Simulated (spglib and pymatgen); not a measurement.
## Ce₂(Ga₃Rh)₃ in Cmcm

Space group Cmcm (No. 63); a = 13.1105 Å, b = 7.6261 Å, c = 9.5070 Å, α = 90.00°, β = 90.00°, γ = 90.00°

```tsv
atom	site	symmetry	x	y	z
Ce	8g	..m	0.3341	0.3344	0.2500
Ga	4c	m2m	0.0000	0.1295	0.2500
Ga	16h	1	0.1650	0.1697	0.0770
Ga	8f	m..	0.0000	0.6646	0.0628
Ga	8g	..m	0.1020	0.4411	0.2500
Rh	8e	2..	0.3296	0.0000	0.0000
Rh	4a	2/m..	0.0000	0.0000	0.0000
```

Question: Do the factor-group analysis of the Γ-point phonons.

Answer: Point group mmm, 28 atoms in the primitive cell, 84 modes. Γ = 11Ag + 11B1g + 8B2g + 9B3g + 8Au + 12B1u + 14B2u + 11B3u. Acoustic: B1u + B2u + B3u. IR active: 11B1u + 13B2u + 10B3u. Raman active: 11Ag + 11B1g + 8B2g + 9B3g. Silent: 8Au. (Labels as in phonopy's character tables, standard setting.)

Question: Which tensor components does the point group allow?

Answer: Point group: mmm
Centre of inversion: yes
Chiral (Sohncke) group: no
Spontaneous polarisation: forbidden
Dielectric tensor: 3 independent; non-zero ε11, ε22, ε33
Piezoelectric tensor: all zero
Elastic tensor: 9 independent; non-zero C11, C12, C13, C22, C23, C33, C44, C55, C66

(Cartesian frame: a along x, b in the xy plane; Voigt indices.)

Structure: Materials Project mp-1213907, relaxed with DFT. Analysis: spglib and pymatgen, 0.01 Å.
